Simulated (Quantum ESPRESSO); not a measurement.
A self-consistent single point of RuO₂ (P4_2/mnm, 6 atoms in the cell) with Quantum ESPRESSO

Computed with PBE, GBRV 1.5 ultrasoft (PBE) pseudopotentials (plane waves; Quantum ESPRESSO).

The input file:

```fortran
&control
  calculation = 'scf'
  outdir = './work'
  pseudo_dir = './'
  tprnfor = .true.
  tstress = .true.
/
&system
  ibrav = 6
  celldm(1) = 8.6121584719
  celldm(3) = 0.694108077531
  nat = 6
  ntyp = 2
  ecutwfc = 40
  ecutrho = 320
  occupations = 'smearing'
  smearing = 'methfessel-paxton'
  degauss = 0.0073499
/
&electrons
  conv_thr = 1.0d-10
/
ATOMIC_SPECIES
Ru   101.0700  ru_pbe_v1.2.uspp.F.UPF
O     15.9990  o_pbe_v1.2.uspp.F.UPF
ATOMIC_POSITIONS crystal
Ru    0.5000000000    0.5000000000    0.5000000000
Ru    0.0000000000    0.0000000000    0.0000000000
O     0.8054400000    0.1945600000    0.5000000000
O     0.1945600000    0.8054400000    0.5000000000
O     0.3054400000    0.3054400000    0.0000000000
O     0.6945600000    0.6945600000    0.0000000000
K_POINTS automatic
8 8 10  0 0 0
```

Output (repeated stretches shortened):

```
     G-vector sticks info
     --------------------
     sticks:   dense  smooth     PW     G-vecs:    dense   smooth      PW
     Sum        1893     949    293                42871    15141    2681

     bravais-lattice index     =            6
     lattice parameter (alat)  =       8.6122  a.u.
     unit-cell volume          =     443.3668 (a.u.)^3
     number of atoms/cell      =            6
     number of atomic types    =            2
     number of electrons       =        56.00
     number of Kohn-Sham states=           34
     kinetic-energy cutoff     =      40.0000  Ry
     charge density cutoff     =     320.0000  Ry
     scf convergence threshold =      1.0E-10
     mixing beta               =       0.7000
     number of iterations used =            8  plain     mixing
     Exchange-correlation= SLA  PW   PBE  PBE
                           (   1   4   3   4   0   0   0)

     crystal axes: (cart. coord. in units of alat)
               a(1) = (   1.000000   0.000000   0.000000 )
               a(2) = (   0.000000   1.000000   0.000000 )
               a(3) = (   0.000000   0.000000   0.694108 )

     reciprocal axes: (cart. coord. in units 2 pi/alat)
               b(1) = (  1.000000  0.000000  0.000000 )
               b(2) = (  0.000000  1.000000  0.000000 )
               b(3) = (  0.000000  0.000000  1.440698 )

     ./ru_pbe_v1.2.uspp.F.UPF
     Pseudo is Ultrasoft + core correction, Zval = 16.0
     Using radial grid of  967 points,  6 beta functions with:
     Q(r) pseudized with  8 coefficients,  rinner =    1.300   1.300   1.300
                                                       1.300   1.300

     ./o_pbe_v1.2.uspp.F.UPF
     Pseudo is Ultrasoft + core correction, Zval =  6.0
     Using radial grid of  737 points,  5 beta functions with:
     Q(r) pseudized with  8 coefficients,  rinner =    0.900   0.900   0.900
                                                       0.900   0.900

     atomic species   valence    mass     pseudopotential
     Ru               16.00   101.07000     Ru( 1.00)
     O                 6.00    15.99900     O ( 1.00)

     16 Sym. Ops., with inversion, found ( 8 have fractional translation)

   Cartesian axes

     site n.     atom                  positions (alat units)
         1        Ru     tau(   1) = (   0.5000000   0.5000000   0.3470540  )
         2        Ru     tau(   2) = (   0.0000000   0.0000000   0.0000000  )
         3        O      tau(   3) = (   0.8054400   0.1945600   0.3470540  )
         4        O      tau(   4) = (   0.1945600   0.8054400   0.3470540  )
         5        O      tau(   5) = (   0.3054400   0.3054400   0.0000000  )
         6        O      tau(   6) = (   0.6945600   0.6945600   0.0000000  )

     number of k points=    90  Methfessel-Paxton smearing, width (Ry)=  0.0073
                       cart. coord. in units 2pi/alat
        k(    1) = (   0.0000000   0.0000000   0.0000000), wk =   0.0031250
        k(    2) = (   0.0000000   0.0000000   0.1440698), wk =   0.0062500
        k(    3) = (   0.0000000   0.0000000   0.2881396), wk =   0.0062500
   [... 87 lines left out ...]

     Dense  grid:    42871 G-vectors     FFT dimensions: (  50,  50,  36)

     Smooth grid:    15141 G-vectors     FFT dimensions: (  36,  36,  30)

     Initial potential from superposition of free atoms

     starting charge      54.0000, renormalised to      56.0000

     negative rho (up, down):  1.538E-01 0.000E+00

     Self-consistent Calculation

     iteration #  1     ecut=    40.00 Ry     beta= 0.70
     Davidson diagonalization with overlap
     ethr =  1.00E-02,  avg # of iterations =  2.0

     negative rho (up, down):  1.559E-01 0.000E+00

     total energy              =    -515.64128957 Ry
     estimated scf accuracy    <       3.38402176 Ry

     iteration #  2     ecut=    40.00 Ry     beta= 0.70
     Davidson diagonalization with overlap
     ethr =  6.04E-03,  avg # of iterations =  2.4

     negative rho (up, down):  1.548E-01 0.000E+00

     total energy              =    -514.34803175 Ry
     estimated scf accuracy    <      20.49135427 Ry

     iteration #  3     ecut=    40.00 Ry     beta= 0.70
     Davidson diagonalization with overlap
     ethr =  6.04E-03,  avg # of iterations =  2.0

     negative rho (up, down):  1.553E-01 0.000E+00

     total energy              =    -517.55324271 Ry
     estimated scf accuracy    <       0.20248184 Ry

   [... 6 blocks of this kind left out ...]

     iteration # 10     ecut=    40.00 Ry     beta= 0.70
     Davidson diagonalization with overlap
     ethr =  4.02E-11,  avg # of iterations =  2.2

     negative rho (up, down):  1.570E-01 0.000E+00

     total energy              =    -517.58169030 Ry
     estimated scf accuracy    <          1.2E-09 Ry

     iteration # 11     ecut=    40.00 Ry     beta= 0.70
     Davidson diagonalization with overlap
     ethr =  2.16E-12,  avg # of iterations =  2.4

     negative rho (up, down):  1.570E-01 0.000E+00

     End of self-consistent calculation

          k = 0.0000 0.0000 0.0000 (  1901 PWs)   bands (ev):

   -61.2999 -61.2947 -31.5399 -31.5399 -31.1140 -31.1140 -31.1068 -31.0858
    -7.6558  -6.6612  -5.8260  -5.8260   4.1520   4.2390   5.3916   5.7292
     5.7292   8.1045   8.1736   8.1736   9.5294   9.9755   9.9755  10.4875
    10.7363  10.8176  10.8993  10.8993  11.3304  13.5119  13.7847  16.4103
    16.4103  17.8085

          k = 0.0000 0.0000 0.1441 (  1904 PWs)   bands (ev):

   -61.2990 -61.2940 -31.5388 -31.5388 -31.1203 -31.1119 -31.1119 -31.1004
    -7.5769  -6.6215  -5.8695  -5.8695   4.2433   4.3651   5.4903   5.7593
     5.7593   7.8143   8.2796   8.2796   9.0539   9.5598   9.5598  10.3660
    10.8357  11.0601  11.3000  11.3000  11.3627  13.7006  13.7198  16.2015
    16.2015  17.6200

   [... 88 blocks of this kind left out ...]

     the Fermi energy is    12.1364 ev

!    total energy              =    -517.58169031 Ry
     estimated scf accuracy    <          9.4E-11 Ry
     smearing contrib. (-TS)   =      -0.00002323 Ry
     internal energy E=F+TS    =    -517.58166707 Ry

     The total energy is F=E-TS. E is the sum of the following terms:
     one-electron contribution =    -173.75136081 Ry
     hartree contribution      =     117.46176315 Ry
     xc contribution           =     -80.55907405 Ry
     ewald contribution        =    -380.73299537 Ry

     convergence has been achieved in  11 iterations

     negative rho (up, down):  1.570E-01 0.000E+00

     Forces acting on atoms (cartesian axes, Ry/au):

     atom    1 type  1   force =     0.00000000    0.00000000    0.00000000
     atom    2 type  1   force =     0.00000000    0.00000000    0.00000000
     atom    3 type  2   force =     0.00277422   -0.00277422    0.00000000
     atom    4 type  2   force =    -0.00277422    0.00277422    0.00000000
     atom    5 type  2   force =     0.00277422    0.00277422   -0.00000000
     atom    6 type  2   force =    -0.00277422   -0.00277422    0.00000000

     Total force =     0.007847     Total SCF correction =     0.000001

     negative rho (up, down):  1.570E-01 0.000E+00
          total   stress  (Ry/bohr**3)                   (kbar)     P=      -71.09
  -0.00039776   0.00000000   0.00000000          -58.51        0.00        0.00
   0.00000000  -0.00039776   0.00000000            0.00      -58.51        0.00
   0.00000000   0.00000000  -0.00065429            0.00        0.00      -96.25

   JOB DONE.
```

The run converged in 11 iterations.

The starting cell comes from a database of computed structures (which also holds hypothetical and non-ambient phases and stackings), without a prior relaxation at this level. Its lattice was rescaled by a random factor within 2.5 % of one. Spin polarisation is off. With a pressure of about -7 GPa the cell is away from its equilibrium volume at this level.

Cost on one core of a shared machine: roughly 80 s.
